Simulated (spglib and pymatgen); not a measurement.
Be4AlCr in P-3m1

```cif
data_Al2Be8Cr2
_chemical_formula_sum 'Be8 Al2 Cr2'
_space_group_name_H-M_alt 'P-3m1'
_space_group_IT_number 164
_space_group_name_Hall '-P 3 2"'
_cell_length_a 4.30671
_cell_length_b 4.30671
_cell_length_c 7.01733
_cell_angle_alpha 90.000
_cell_angle_beta 90.000
_cell_angle_gamma 120.000
loop_
_atom_site_label
_atom_site_type_symbol
_atom_site_symmetry_multiplicity
_atom_site_Wyckoff_symbol
_atom_site_fract_x
_atom_site_fract_y
_atom_site_fract_z
_atom_site_occupancy
Be1 Be 1 a 0.00000 0.00000 0.00000 1
Be2 Be 1 b 0.00000 0.00000 0.50000 1
Be3 Be 6 i 0.16854 0.33707 0.25937 1
Al1 Al 2 d 0.66667 0.33333 0.07786 1
Cr1 Cr 2 d 0.66667 0.33333 0.44763 1
```

Q: Decompose the zone-centre vibrations into irreducible representations and say which are IR or Raman active.

A: Point group -3m, 12 atoms in the primitive cell, 36 modes. Γ = 4A1g + A2g + 5Eg + A1u + 6A2u + 7Eu. Acoustic: A2u + Eu. IR active: 5A2u + 6Eu. Raman active: 4A1g + 5Eg. Silent: A2g + A1u. (Labels as in phonopy's character tables, standard setting.)

Structure: Materials Project mp-1227359, relaxed with DFT. Analysis: spglib and pymatgen, 0.01 Å.
